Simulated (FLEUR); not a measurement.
# E(M) of Ni2H, part 2 of 2

How stiff is the moment of Ni2H, and are there other minima?

FLEUR MaX-R8.1; PBE; all-electron FLAPW, Dirac cores, scalar-relativistic bands.

So far, magnetization (μB): step 2 (the free run) 0.539.

## Step 4: Moment fixed at 0.435 μB

Two Fermi energies hold the total moment; the run starts from the free run's density.

File inp.xml:

```
<?xml version="1.0" encoding="UTF-8" standalone="no"?>
<fleurInput fleurInputVersion="0.39">
   <comment>
      Ni2H
   </comment>
   <calculationSetup>
      <cutoffs Kmax="4.4" Gmax="13.2" GmaxXC="13.2" numbands="0"/>
      <scfLoop itmax="90" minDistance="0.00002" maxIterBroyd="15" imix="Anderson" alpha="0.05" precondParam="0.0" spinf="2.0" sdNocoIR="T"/>
      <coreElectrons ctail="T" frcor="F" kcrel="0" coretail_lmax="0"/>
      <xcFunctional name="pbe" relativisticCorrections="F"/>
      <magnetism jspins="2" fixed_moment="0.435"/>
      <soc l_soc="F" theta="0.0" phi="0.0" spav="F"/>
      <expertModes spex="0" secvar="F"/>
      <geometryOptimization l_f="F" forcealpha="1.0" forcemix="BFGS" epsdisp="0.00001" epsforce="0.00001"/>
      <ldaU l_linMix="F" mixParam="0.05" spinf="1.0"/>
   </calculationSetup>
   <cell>
      <bzIntegration valenceElectrons="37.0" mode="hist" fermiSmearingEnergy="0.00183747">
         <kPointListSelection listName="default-1"/>
         <xi:include xmlns:xi="http://www.w3.org/2001/XInclude" href="kpts.xml"> </xi:include>
      </bzIntegration>
      <xi:include xmlns:xi="http://www.w3.org/2001/XInclude" href="sym.xml"> </xi:include>
      <bulkLattice scale="1.0">
         <bravaisMatrix>
            <row-1>    5.0266734765554988    -0.0000000000377945     0.0000000000000000</row-1>
            <row-2>   -2.5133367382399552     4.3532269272473423     0.0000000000000000</row-2>
            <row-3>    0.0000000000000000     0.0000000000000000     8.1825141195180002</row-3>
         </bravaisMatrix>
      </bulkLattice>
   </cell>
   <atomSpecies>
      <species name="Nickel (Ni1.001" element="Ni" atomicNumber="28">
         <mtSphere radius="2.33" gridPoints="771" logIncrement="0.016"/>
         <atomicCutoffs lmax="8" lnonsphr="6"/>
         <electronConfig flipSpins="F">
            <coreConfig>(1s1/2) (2s1/2) (2p1/2) (2p3/2)</coreConfig>
            <valenceConfig>(3s1/2) (3p1/2) (3p3/2) (4s1/2) (3d3/2) (3d5/2)</valenceConfig>
            <stateOccupation state="(3d3/2)" spinUp="1.6" spinDown="1.6"/>
            <stateOccupation state="(3d5/2)" spinUp="2.9005" spinDown="1.8995"/>
         </electronConfig>
         <energyParameters s="4" p="4" d="3" f="4"/>
         <lo type="SCLO" l="0" n="3" eDeriv="0"/>
         <lo type="SCLO" l="1" n="3" eDeriv="0"/>
      </species>
      <species name="Hydrogen (H)" element="H" atomicNumber="1">
         <mtSphere radius="1.01" gridPoints="335" logIncrement="0.024"/>
         <atomicCutoffs lmax="6" lnonsphr="4"/>
         <electronConfig flipSpins="F">
            <coreConfig></coreConfig>
            <valenceConfig>(1s1/2)</valenceConfig>
            <stateOccupation state="(1s1/2)" spinUp="0.500000" spinDown="0.500000"/>
         </electronConfig>
         <energyParameters s="1" p="2" d="3" f="4"/>
      </species>
   </atomSpecies>
   <atomGroups>
      <atomGroup species="Nickel (Ni1.001">
         <relPos label="                   1">-1.000/3.000 1.000/3.000 -.1970000000</relPos>
         <force calculate="T" relaxXYZ="TTT"/>
      </atomGroup>
      <atomGroup species="Nickel (Ni1.001">
         <relPos label="                   2">1.000/3.000 -1.000/3.000 .2540000000</relPos>
         <force calculate="T" relaxXYZ="TTT"/>
      </atomGroup>
      <atomGroup species="Hydrogen (H)">
         <relPos label="                   3">.0000000000 .0000000000 .0270000000</relPos>
         <force calculate="T" relaxXYZ="TTT"/>
      </atomGroup>
   </atomGroups>
   <output dos="F" band="F" slice="F">
      <bandDOS minEnergy="-.5*Htr" maxEnergy="0.5*Htr" sigma="0.015" storeEVData="T"/>
      <plotting iplot="0" polar="F">
         <plot TwoD="T" vec1="  1.0  0.0  0.0" vec2="  0.0  1.0  0.0" vec3="  0.0  0.0  1.0" zero="  0.0  0.0  0.0" file="plot"/>
      </plotting>
      <moessbauerParams electricFieldGradient="F" isomerShift="F" coreHyperfine="F" valenceHyperfine="F"/>
   </output>
</fleurInput>
```

Command:

```sh
OMP_NUM_THREADS=1 mpirun -n 4 fleur_MPI > fleur.log
```

Log:

```text
[banner, memory and clock lines left out]
Welcome to FLEUR        (www.flapw.de)
      MaX-Release 8.1          (www.max-centre.eu)

 ========== k-point set info ==========
 Selected k-point list: default-1
 k-point list type: mesh
 12 x 12 x 6
 Number of k points: 100

 [... set-up left out ...]
 Iteration:     1   Distance:       1.96453620 me/bohr^3
Nuclear radius smaller than smallest radial mesh point for atom type 3 -- skipping its core isomer shift
 Iteration:     2   Distance:       1.88036633 me/bohr^3
Nuclear radius smaller than smallest radial mesh point for atom type 3 -- skipping its core isomer shift
 Iteration:     3   Distance:       0.40541800 me/bohr^3
Nuclear radius smaller than smallest radial mesh point for atom type 3 -- skipping its core isomer shift
 Iteration:     4   Distance:       0.30006118 me/bohr^3
Nuclear radius smaller than smallest radial mesh point for atom type 3 -- skipping its core isomer shift
 Iteration:     5   Distance:       0.10344045 me/bohr^3
Nuclear radius smaller than smallest radial mesh point for atom type 3 -- skipping its core isomer shift
 Iteration:     6   Distance:       0.04130848 me/bohr^3
Nuclear radius smaller than smallest radial mesh point for atom type 3 -- skipping its core isomer shift
 Iteration:     7   Distance:       0.02677177 me/bohr^3
Nuclear radius smaller than smallest radial mesh point for atom type 3 -- skipping its core isomer shift
 Iteration:     8   Distance:       0.00673351 me/bohr^3
Nuclear radius smaller than smallest radial mesh point for atom type 3 -- skipping its core isomer shift
[... lines left out ...]
Nuclear radius smaller than smallest radial mesh point for atom type 3 -- skipping its core isomer shift
 Iteration:    18   Distance:       0.00018356 me/bohr^3
Nuclear radius smaller than smallest radial mesh point for atom type 3 -- skipping its core isomer shift
 Iteration:    19   Distance:       0.00015702 me/bohr^3
Nuclear radius smaller than smallest radial mesh point for atom type 3 -- skipping its core isomer shift
 Iteration:    20   Distance:       0.00005426 me/bohr^3
Nuclear radius smaller than smallest radial mesh point for atom type 3 -- skipping its core isomer shift
 Iteration:    21   Distance:       0.00004458 me/bohr^3
Nuclear radius smaller than smallest radial mesh point for atom type 3 -- skipping its core isomer shift
 Iteration:    22   Distance:       0.00003569 me/bohr^3
Nuclear radius smaller than smallest radial mesh point for atom type 3 -- skipping its core isomer shift
 Iteration:    23   Distance:       0.00001193 me/bohr^3

 ********************************************************************
 Run finished successfully
 Stop message:
   all done
 ********************************************************************

--- out.xml (last complete iteration) ---
<iteration numberForCurrentRun="   23" overallNumber="   61">
         [... left out ...]
         <bandgap value="0.0044624312" units="eV"/>
         <sumValenceSingleParticleEnergies value="-17.1789888652" units="Htr"/>
         <bandgap value="0.0005557896" units="eV"/>
         <sumValenceSingleParticleEnergies value="-34.3243928869" units="Htr"/>
         <FermiEnergy value="0.2815339619" units="Htr"/>
         <FixedTotalMoment fermiEnergyUp="0.2799527167" fermiEnergyDown="0.2815339619" units="Htr"/>
         [... left out ...]
         <magneticMomentsInMTSpheres units="muBohr">
            <globalMagMoment atomType="1" vec="0.00000   0.00000   0.22507"/>
            <globalMagMoment atomType="2" vec="0.00000   0.00000   0.23605"/>
            <globalMagMoment atomType="3" vec="0.00000   0.00000  -0.00168"/>
         </magneticMomentsInMTSpheres>
         [... left out ...]
         <totalEnergy value="    -3042.2374088679" units="Htr">
            <sumOfEigenvalues value="    -1746.2225930985">
               <coreElectrons value="-1711.8982002116"/>
               <valenceElectrons value="-34.3243928869"/>
            </sumOfEigenvalues>
         [... left out ...]
            <freeEnergy value="-3042.2388614270"/>
            <extrapolationTo0K value="-3042.2381351474"/>
         </totalEnergy>
         <densityConvergence units="me/bohr^3">
            <chargeDensity spin="1" distance="0.0000051139"/>
            <chargeDensity spin="2" distance="0.0000102235"/>
            <overallChargeDensity distance="0.0000109047"/>
            <spinDensity distance="0.0000119343"/>
         </densityConvergence>
      </iteration>
```

Elapsed: 33 s, on 4 MPI ranks of Intel Xeon 6975P-C (Granite Rapids), shared host; peak memory 0.3 GiB; 2.2 min of CPU time.

Read from the output:

```
magnetization : 0.435 μB
```

Its energy lies +1.5 meV a cell from the free run's.

## Step 5: Moment fixed at 0.652 μB

Edit inp.xml of step 4 so:

```diff
@@ -10,3 +10,3 @@
       <xcFunctional name="pbe" relativisticCorrections="F"/>
-      <magnetism jspins="2" fixed_moment="0.435"/>
+      <magnetism jspins="2" fixed_moment="0.652"/>
       <soc l_soc="F" theta="0.0" phi="0.0" spav="F"/>
```

Log:

```text
[banner, memory and clock lines left out]
Welcome to FLEUR        (www.flapw.de)
      MaX-Release 8.1          (www.max-centre.eu)

 ========== k-point set info ==========
 Selected k-point list: default-1
 k-point list type: mesh
 12 x 12 x 6
 Number of k points: 100

 [... set-up left out ...]
 Iteration:     1   Distance:       2.08505748 me/bohr^3
Nuclear radius smaller than smallest radial mesh point for atom type 3 -- skipping its core isomer shift
 Iteration:     2   Distance:       1.99465348 me/bohr^3
[...]
<sumOfEigenvalues value="    -1746.2519776376">
               <coreElectrons value="-1711.9098952340"/>
               <valenceElectrons value="-34.3420824036"/>
            </sumOfEigenvalues>
         [... left out ...]
            <freeEnergy value="-3042.2388495325"/>
            <extrapolationTo0K value="-3042.2381054862"/>
         </totalEnergy>
         <densityConvergence units="me/bohr^3">
            <chargeDensity spin="1" distance="0.0000067057"/>
            <chargeDensity spin="2" distance="0.0000088972"/>
            <overallChargeDensity distance="0.0000104027"/>
            <spinDensity distance="0.0000118336"/>
         </densityConvergence>
      </iteration>
```

The job ended after 31 s (4 MPI ranks; peak memory 0.3 GiB; 2 min of CPU time).

Numbers from this step:

```yaml
magnetization: 0.652 μB
```

Its energy lies +1.8 meV a cell from the free run's.

## Step 6: Moment fixed at 0.217 μB

Edit inp.xml of step 5 so:

```diff
@@ -10,3 +10,3 @@
       <xcFunctional name="pbe" relativisticCorrections="F"/>
-      <magnetism jspins="2" fixed_moment="0.652"/>
+      <magnetism jspins="2" fixed_moment="0.217"/>
       <soc l_soc="F" theta="0.0" phi="0.0" spav="F"/>
```

Log:

```text
[banner, memory and clock lines left out]
Welcome to FLEUR        (www.flapw.de)
      MaX-Release 8.1          (www.max-centre.eu)

 ========== k-point set info ==========
 Selected k-point list: default-1
 k-point list type: mesh
 12 x 12 x 6
 Number of k points: 100

 [... set-up left out ...]
 Iteration:     1   Distance:       6.16178956 me/bohr^3
Nuclear radius smaller than smallest radial mesh point for atom type 3 -- skipping its core isomer shift
 Iteration:     2   Distance:       5.89967816 me/bohr^3
[...]
<sumOfEigenvalues value="    -1746.2100778207">
               <coreElectrons value="-1711.8934630228"/>
               <valenceElectrons value="-34.3166147979"/>
            </sumOfEigenvalues>
         [... left out ...]
            <freeEnergy value="-3042.2386612818"/>
            <extrapolationTo0K value="-3042.2378886406"/>
         </totalEnergy>
         <densityConvergence units="me/bohr^3">
            <chargeDensity spin="1" distance="0.0000058564"/>
            <chargeDensity spin="2" distance="0.0000071277"/>
            <overallChargeDensity distance="0.0000079627"/>
            <spinDensity distance="0.0000103343"/>
         </densityConvergence>
      </iteration>
```

Wall time 39 s (4 MPI ranks); peak memory 0.31 GiB; 2.6 min of CPU time.

Numbers from this step:

```
magnetization : 0.217 μB
```

Its energy lies +6.9 meV a cell from the free run's.

## Step 7: E(M)

The other moments were run in the same way.

Energy over the lowest against total spin moment:

```
total spin moment (μB a cell)  energy over the lowest (meV a cell)
                        0.000                                 9.33
                        0.217                                 6.90
                        0.435                                 1.45
                        0.539                                    0
                        0.652                                 1.78
                        0.870                                 14.4
                        1.087                                 38.0
                        1.304                                 77.6
                        1.522                                  147
                        1.739                                  248
```

Table of moment, largest sphere moment by total spin moment:

```
total spin moment (μB a cell)  moment, largest sphere moment (μB)
                        0.000                                   0
                        0.217                               0.120
                        0.435                               0.236
                        0.539                               0.290
                        0.652                               0.347
                        0.870                               0.457
                        1.087                               0.565
                        1.304                               0.668
                        1.522                               0.770
                        1.739                               0.867
```

## Step 8: Outcome

```json
{"moment of the free run": "0.539 μB a cell", "moment of the lowest point": "0.539 μB a cell", "energy of the spinless run": "9.33 meV a cell over the lowest"}
```

The lowest point lies 9.33 meV a cell under the spinless run, in free energy at a smearing of 0.05 eV. The point at zero is the spinless run. Opposed orders, which also have no total moment, were not run.

[Logs and program files are shortened in this print: banners, set-up blocks, solver, clock and traceback lines can be left out without a mark of their own.]

[Logs are printed without paths, hosts, clocks, repeated set-up lines and the standing remarks that a program may print on its own settings, such as how far it seeks lower states.]

[Hosts, paths, dates, database ids (printed as entryN), source tags and the programs' standing remarks are cut or masked in the printed files.]

[Where a cell is said to come from a database of computed structures, the database is the Materials Project.]
